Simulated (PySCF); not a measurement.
Gas-phase reaction: 2 GaCl3 + GaF3 → 3 GaCl2 + 3 F

Method: PySCF energies plus ideal-gas RRHO corrections (1 bar). † marks an energy on the PBE0/def2-TZVP geometry and frequencies; other levels use their own. MP2 and CCSD(T) freeze the core. Open shells (unrestricted): GaCl2 (multiplicity 2), F (multiplicity 2); the rest are closed-shell singlets. Spin-orbit splitting is ignored; it lowers the true energy and changes the entropy of F. B3LYP is the form with VWN-RPA correlation. Ga: all electrons, no relativistic terms. GaCl2: computed as isolated molecules; such fragments, hydroxides, amides, oligomers or adducts are transient or little studied in the gas. MP2 isn't extrapolated to the basis-set limit. CCSD(T) isn't extrapolated to the basis-set limit.

| level | ΔH°(298 K), kJ |
|---|---|
| B3LYP/def2-TZVP† | 1462 |
| CCSD(T)/def2-TZVPP† | (withheld) |
| HF/def2-TZVP† | (withheld) |
| MP2/def2-SVP† | (withheld) |
| MP2/def2-TZVPP† | 1643 |
| PBE0/def2-SVP† | 1484 |
| PBE0/def2-TZVP | (withheld) |
| r2SCAN/def2-TZVP† | 1510 |
| ωB97X-V/def2-TZVP† | 1555 |

Problem. What belongs in the gaps?

Solution. 
- CCSD(T)/def2-TZVPP†, ΔH°(298 K), kJ: 1541
- HF/def2-TZVP†, ΔH°(298 K), kJ: 1070
- MP2/def2-SVP†, ΔH°(298 K), kJ: 1596
- PBE0/def2-TZVP, ΔH°(298 K), kJ: 1477
